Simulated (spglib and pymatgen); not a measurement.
Space group P4/mbm (No. 127); a = b = 7.3350 Å, c = 4.3512 Å, α = β = γ = 90.00°

```
atom  site  symmetry       x       y       z
----  ----  --------  ------  ------  ------
Sm      4h      m.2m  0.1768  0.3232  0.5000
Sc      2a     4/m..  0.0000  0.0000  0.0000
Si      4g      m.2m  0.3816  0.1184  0.0000
```

Problem. List the strongest reflections for Cu Kα1 radiation (λ = 1.54056 Å).

Solution. Simulated powder pattern, Cu Kα1, λ = 1.54056 Å (kinematic, ideal powder, no thermal factors, no anomalous dispersion; the 30 strongest lines at most, above 1 %, up to 2θ = 90°):

```json
[
 {"2θ (°)": "17.08", "d (Å)": "5.187", "I/Imax (%)": "4.4", "hkl": "(110)"},
 {"2θ (°)": "20.39", "d (Å)": "4.351", "I/Imax (%)": "26", "hkl": "(001)"},
 {"2θ (°)": "24.25", "d (Å)": "3.667", "I/Imax (%)": "16", "hkl": "(200)"},
 {"2θ (°)": "26.72", "d (Å)": "3.333", "I/Imax (%)": "7.9", "hkl": "(111)"},
 {"2θ (°)": "27.16", "d (Å)": "3.280", "I/Imax (%)": "43", "hkl": "(210)"},
 {"2θ (°)": "31.89", "d (Å)": "2.804", "I/Imax (%)": "51", "hkl": "(201)"},
 {"2θ (°)": "34.20", "d (Å)": "2.619", "I/Imax (%)": "100", "hkl": "(211)"},
 {"2θ (°)": "34.56", "d (Å)": "2.593", "I/Imax (%)": "9.2", "hkl": "(220)"},
 {"2θ (°)": "38.79", "d (Å)": "2.320", "I/Imax (%)": "22", "hkl": "(310)"},
 {"2θ (°)": "41.47", "d (Å)": "2.176", "I/Imax (%)": "18", "hkl": "(002)"},
 {"2θ (°)": "48.62", "d (Å)": "1.871", "I/Imax (%)": "5.2", "hkl": "(202)"},
 {"2θ (°)": "50.28", "d (Å)": "1.813", "I/Imax (%)": "16", "hkl": "(212)"},
 {"2θ (°)": "51.31", "d (Å)": "1.779", "I/Imax (%)": "17", "hkl": "(410)"},
 {"2θ (°)": "52.92", "d (Å)": "1.729", "I/Imax (%)": "8.1", "hkl": "(330)"},
 {"2θ (°)": "55.05", "d (Å)": "1.667", "I/Imax (%)": "4.6", "hkl": "(222)"},
 {"2θ (°)": "55.78", "d (Å)": "1.647", "I/Imax (%)": "24", "hkl": "(411)"},
 {"2θ (°)": "57.30", "d (Å)": "1.607", "I/Imax (%)": "17", "hkl": "(331)"},
 {"2θ (°)": "58.08", "d (Å)": "1.587", "I/Imax (%)": "13", "hkl": "(312)"},
 {"2θ (°)": "68.02", "d (Å)": "1.377", "I/Imax (%)": "15", "hkl": "(412)"},
 {"2θ (°)": "68.66", "d (Å)": "1.366", "I/Imax (%)": "6.2", "hkl": "(511)"},
 {"2θ (°)": "69.37", "d (Å)": "1.354", "I/Imax (%)": "7.2", "hkl": "(332)"},
 {"2θ (°)": "69.65", "d (Å)": "1.349", "I/Imax (%)": "5.0", "hkl": "(203)"},
 {"2θ (°)": "71.00", "d (Å)": "1.327", "I/Imax (%)": "12", "hkl": "(213)"},
 {"2θ (°)": "72.68", "d (Å)": "1.300", "I/Imax (%)": "6.2", "hkl": "(521)"},
 {"2θ (°)": "75.52", "d (Å)": "1.258", "I/Imax (%)": "4.1", "hkl": "(530)"},
 {"2θ (°)": "79.20", "d (Å)": "1.208", "I/Imax (%)": "6.0", "hkl": "(531)"},
 {"2θ (°)": "81.76", "d (Å)": "1.177", "I/Imax (%)": "4.1", "hkl": "(601)"},
 {"2θ (°)": "86.51", "d (Å)": "1.124", "I/Imax (%)": "7.2", "hkl": "(413)"},
 {"2θ (°)": "86.84", "d (Å)": "1.121", "I/Imax (%)": "4.8", "hkl": "(621)"},
 {"2θ (°)": "87.77", "d (Å)": "1.111", "I/Imax (%)": "5.2", "hkl": "(333)"}
]
```

Structure: Materials Project mp-1205812, relaxed with DFT. Worked out with spglib and pymatgen to 0.01 Å.
